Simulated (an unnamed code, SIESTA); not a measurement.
A SIESTA input for a relaxation of cell and atoms of CdPbF6 (P1, 8 atoms in the cell) (DFT, LDA PW92, numerical atomic orbitals TZP, PseudoDojo LDA standard norm-conserving potentials (rewritten from UPF to PSML)):

```
# files in the folder: Cd.psml Pb.psml F.psml (PseudoDojo LDA standard)
SystemName  CdPbF6
SystemLabel CdPbF6

NumberOfAtoms                8
NumberOfSpecies              3
%block ChemicalSpeciesLabel
  1 48 Cd
  2 82 Pb
  3 9 F
%endblock ChemicalSpeciesLabel
LatticeConstant              5.954203 Ang
%block LatticeVectors
     0.444047675    0.256371004    0.858542613
    -0.444047675    0.256371004    0.858542613
     0.000000000   -0.512742008    0.858542613
%endblock LatticeVectors
AtomicCoordinatesFormat      Ang
%block AtomicCoordinatesAndAtomicSpecies
     0.020046429    0.027009626    7.698684473  1
     0.008201533   -0.007962146    0.006461488  2
    -0.982423077   -1.495912558    8.993144496  3
     0.958312897    1.483897595    6.312444733  3
     1.779296388   -0.082312651    9.003664862  3
    -1.793158617    0.047296611    6.345452510  3
    -0.829126856    1.603273301    8.968740108  3
     0.838853948   -1.575285199    6.346745830  3
%endblock AtomicCoordinatesAndAtomicSpecies

XC.functional                LDA
XC.authors                   PW92
PAO.BasisSize                TZP
PAO.EnergyShift              0.01 Ry
MeshCutoff                   400 Ry
%block kgrid.MonkhorstPack
    3   0   0  0.0
    0   3   0  0.0
    0   0   3  0.0
%endblock kgrid.MonkhorstPack
OccupationFunction           FD
ElectronicTemperature        0.01 eV

MaxSCFIterations             150
SCF.Mixer.Method             Pulay
SCF.Mixer.Weight             0.25
SCF.Mixer.History            8
SCF.DM.Tolerance             1.0E-05
Diag.ParallelOverK           true
MD.TypeOfRun                 Broyden
MD.Steps                     40
MD.MaxForceTol               0.02 eV/Ang
MD.VariableCell              true
MD.MaxStressTol              0.05 GPa
WriteForces                  true
```

Problem. Translate this input to the unnamed code.

Solution. This is the input that was run; spellings and numerical settings could be chosen otherwise.

Input for the unnamed code:
```yaml
crystal:
  lattice:
    - [2.643950, 1.526485, 5.111937]
    - [-2.643950, 1.526485, 5.111937]
    - [0.000000, -3.052970, 5.111937]
  atoms:
    - { symbol: Cd, position_ang: [0.020046, 0.027010, 7.698684] }
    - { symbol: Pb, position_ang: [0.008202, -0.007962, 0.006461] }
    - { symbol: F, position_ang: [-0.982423, -1.495913, 8.993144] }
    - { symbol: F, position_ang: [0.958313, 1.483898, 6.312445] }
    - { symbol: F, position_ang: [1.779296, -0.082313, 9.003665] }
    - { symbol: F, position_ang: [-1.793159, 0.047297, 6.345453] }
    - { symbol: F, position_ang: [-0.829127, 1.603273, 8.968740] }
    - { symbol: F, position_ang: [0.838854, -1.575285, 6.346746] }
basis:
  ecutwfc: 30.9 Ry
kpoints:
  mp_grid:
    grid: [3, 3, 3]
hamiltonian:
  xc: lda
  pseudopotentials:
    paw: { folder: ./paw }
    kind: paw
scf:
  occupations:
    method: fermi_dirac
    width: 0.0007 Ry
relax:
  cell: {}
output:
  forces: true
  eigenvalues: true
  stress: true
```

Basis, cutoffs, solver keys and any potentials are the target program's own. This input uses DFT, LDA (PW92), plane waves, PAW files made with PBE. LDA parametrisations can differ slightly between programs. The width in Ry is rounded to four decimals.

The starting cell comes from a database of computed structures (which also holds hypothetical and non-ambient phases and stackings), without a prior relaxation at this level. Its atoms were displaced at random from the sites of space group no. 148.
